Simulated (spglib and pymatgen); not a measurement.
Space group R-3, hexagonal axes (No. 148); a = b = 4.866 Å, c = 16.332 Å, α = β = 90.00°, γ = 120.00°

```
atom  site  symmetry       x       y       z
----  ----  --------  ------  ------  ------
Ca      3a       -3.  0.0000  0.0000  0.0000
Zn      3b       -3.  0.0000  0.0000  0.5000
C       6c        3.  0.0000  0.0000  0.2425
O      18f         1  0.0294  0.2800  0.2441
```

The cell is strained by -2 % along [010]; perpendicular directions and fractional coordinates are kept.

Q: Which space group has the crystal after this change?

A: Triclinic, point group -1 (order 2, from 6), Pearson symbol aP10. Sites in one of the equivalent settings:

Space group P-1 (No. 2); a = 4.769 Å, b = 4.842 Å, c = 6.107 Å, α = 66.89°, β = 67.02°, γ = 60.50°

| atom | site | symmetry | x | y | z |
|---|---|---|---|---|---|
| Ca | 1a | -1 | 0.0000 | 0.0000 | 0.0000 |
| Zn | 1h | -1 | 0.5000 | 0.5000 | 0.5000 |
| C | 2i | 1 | 0.2425 | 0.2425 | 0.2724 |
| O | 2i | 1 | 0.2736 | 0.4947 | 0.2676 |
| O | 2i | 1 | 0.0359 | 0.7264 | 0.7324 |
| O | 2i | 1 | 0.5053 | 0.0359 | 0.7324 |

The structure is the DFT-relaxed one (GGA, GGA+U or r2SCAN) of Materials Project entry mp-1078391. Worked out with spglib and pymatgen to 0.01 Å.
